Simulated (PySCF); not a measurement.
Gas-phase reaction: 3 ZrOCl2 + 2 HO2 → ZrO2 + 3 O + 2 ZrCl3OH

Method: PySCF energies (xtb for GFN2) plus ideal-gas RRHO corrections (1 bar). S°(298 K) at PBE0/def2-TZVP differs from the NASA 1993 table for ZrO2 (-6 J/mol/K); whether the harmonic model or the table's entry is off was not settled. † marks an energy on the PBE0/def2-TZVP geometry and frequencies; other levels use their own. Open shells (unrestricted): HO2 (multiplicity 2), O (multiplicity 3, electronic degeneracy 9); the rest are closed-shell singlets. GFN2 has no spin-polarisation term. Spin-orbit splitting is ignored; it lowers the true energy and changes the entropy of O. B3LYP is the form with VWN-RPA correlation. Zr: scalar-relativistic def2 core potential, no spin-orbit coupling. ZrOCl2, ZrCl3OH: computed as isolated molecules; such fragments, hydroxides, amides, oligomers or adducts are transient or little studied in the gas. The harmonic model lacks anharmonicity and excited electronic states, which grow with temperature; levels with a mode under 35 cm⁻¹ are left out. Soft modes under 120 cm⁻¹ make the harmonic entropy rough for ZrOCl2, ZrCl3OH.

| level | ΔE electronic, kJ | ΔH°(298 K), kJ | ΔS°(298 K), J/K | ΔG°(800 K), kJ |
|---|---|---|---|---|
| B3LYP/def2-TZVP† | 309 | 299 | 40 | 255 |
| BLYP/def2-TZVP† | 392 | 382 | 40 | 338 |
| GFN2-xTB | 1173 | 1163 | 81 | 1086 |
| HF/def2-TZVP† | -248 | -258 | 40 | -302 |
| M06-2X/def2-TZVP† | 279 | 269 | 40 | 225 |
| PBE/def2-SVP | 439 | 433 | 40 | 389 |
| PBE/def2-TZVP† | 439 | 430 | 40 | 386 |
| PBE0/def2-QZVP† | 320 | 310 | 40 | 266 |
| PBE0/def2-SVP† | 305 | 295 | 40 | 251 |
| r2SCAN/def2-TZVP† | 319 | 309 | 40 | 265 |
| ωB97M-V/def2-TZVP† | 305 | 295 | 40 | 251 |
ΔH° is lowest at HF/def2-TZVP† and highest at GFN2-xTB. No reference value is set beside these.
